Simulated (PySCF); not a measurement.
Gas-phase reaction: 3 CH₃I = 3 HI + CH₄ + 2 CH

Computed with PySCF (xtb for GFN2) and rigid-rotor harmonic-oscillator thermochemistry at 1 bar. † marks an energy on the PBE0/def2-TZVP geometry and frequencies; other levels use their own. Open shells (unrestricted): CH (multiplicity 2, electronic degeneracy 4); the rest are closed-shell singlets. GFN2 has no spin-polarisation term. Spin-orbit splitting is ignored; it lowers the true energy and changes the entropy of CH. I: scalar-relativistic def2 core potential, no spin-orbit coupling. The harmonic model lacks anharmonicity and excited electronic states, which grow with temperature; levels with a mode under 35 cm⁻¹ are left out. Warning, spin contamination: CH (BLYP/def2-TZVP†, PBE/def2-TZVP†, PBE0/def2-QZVP†, LDA/def2-TZVP†).

ΔH° and ΔS° at 298 K: BLYP/def2-TZVP† 1102 kJ, 411 J/K; GFN2-xTB 1264 kJ, 410 J/K; PBE/def2-TZVP† 1203 kJ, 411 J/K; PBE0/def2-QZVP† 1185 kJ, 411 J/K; LDA/def2-TZVP† 1373 kJ, 411 J/K.

With the heat capacities included, give log10 K (1 bar) at 500, 600, 1000, 1600, 1800 K from BLYP/def2-TZVP†, GFN2-xTB, PBE/def2-TZVP†, PBE0/def2-QZVP†, LDA/def2-TZVP†.


```
T (K)  BLYP/def2-TZVP†  GFN2-xTB  PBE/def2-TZVP†  PBE0/def2-QZVP†  LDA/def2-TZVP†
-----  ---------------  --------  --------------  ---------------  --------------
500              -93.5    -110.4          -104.0           -102.1          -121.7
600              -74.1     -88.3           -82.9            -81.3           -97.7
1000             -35.4     -43.9           -40.7            -39.7           -49.6
1600             -13.7     -19.0           -17.0            -16.4           -22.5
1800              -9.7     -14.5           -12.6            -12.1           -17.6
```
